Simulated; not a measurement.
Rows from a G0W0 calculation on Ba4SeS3 (rocksalt [001] superlattice) (P4mm) (G0W0 on LDA, plane waves, PAW; PAW set soft_1; 4×4×2 mesh, 663 empty bands, screening to 110 eV, PAW set soft_1 files), in eV. Spin-orbit coupling is left out.

The structure was built from a prototype and need not be the compound's stable phase.

| row | Σx | Σc | Vxc | Z |
| --- | --- | --- | --- | --- |
| A | -17.36 | 1.80 | -14.90 | 0.76 |
| B | -17.60 | 1.97 | -14.94 | 0.76 |
| C | -5.08 | -3.82 | -9.54 | 0.80 |
| D | -4.98 | -3.60 | -9.17 | 0.81 |
| E | -4.92 | -3.64 | -9.16 | 0.80 |

**Question.** Which rows are filled states and which are empty ones, and how can one tell?

Filled: A and B. Empty: C, D and E. The sign of Σc tells: for a filled state bare exchange, which holds its interaction with itself, lies below Vxc (Σx − Vxc is -2.5 eV or lower here) and screening gives part back as a positive Σc. For an empty state Σx lies above Vxc (+4.2 eV or more) and the Coulomb hole leaves Σc negative.

Run time: 15 min on 4 threads of Arm Neoverse V1, shared host (G0W0, LDA, Ba4SeS3, 8 atoms, k-mesh 4×4×2, cutoff 420 eV, 663 empty bands, screening cutoff 110 eV, contour deformation).

[Runs of the session that timed out or met a known fault of the program may be left out.]

[Cells called generated may have been cut or substituted from an entry of the Crystallography Open Database or the Materials Project.]

[Hosts, paths, dates, database ids (printed as entryN), source tags and the programs' standing remarks are cut or masked in the printed files.]
